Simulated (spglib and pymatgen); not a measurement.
**KNaMnO$_{2}$: a form to analyse**

```cif
data_K8Mn8Na8O16
_chemical_formula_sum 'K8 Na8 Mn8 O16'
_space_group_name_H-M_alt 'Cccm'
_space_group_IT_number 66
_space_group_name_Hall '-C 2 2c'
_cell_length_a 9.45196
_cell_length_b 9.81230
_cell_length_c 7.05591
_cell_angle_alpha 90.000
_cell_angle_beta 90.000
_cell_angle_gamma 90.000
loop_
_atom_site_label
_atom_site_type_symbol
_atom_site_symmetry_multiplicity
_atom_site_Wyckoff_symbol
_atom_site_fract_x
_atom_site_fract_y
_atom_site_fract_z
_atom_site_occupancy
K1 K 4 f 0.25000 0.25000 0.50000 1
K2 K 4 a 0.00000 0.00000 0.25000 1
Na1 Na 8 g 0.35030 0.00000 0.25000 1
Mn1 Mn 8 l 0.10730 0.26810 0.00000 1
O1 O 8 h 0.00000 0.30290 0.25000 1
O2 O 8 l 0.22150 0.08580 0.00000 1
```

Question: With the formal charges K +1, Na +1, Mn +2, O -2, give the electrostatic site potentials and the Ewald energy per formula unit.

Answer: Ewald energy -73.55 eV per KNaMnO2 (-7096 kJ/mol). Potentials: K (4f) -7.83 V, K (4a) -8.99 V, Na (8g) -11.69 V, Mn (8l) -22.53 V, O (8h) 20.69 V, O (8l) 20.28 V (zero of potential: the cell average). This is the point-charge term alone, without repulsion, polarisation or covalency.

Coordinates from mp-559242 of the Materials Project (computed, not measured). Analysis: spglib and pymatgen, 0.01 Å.
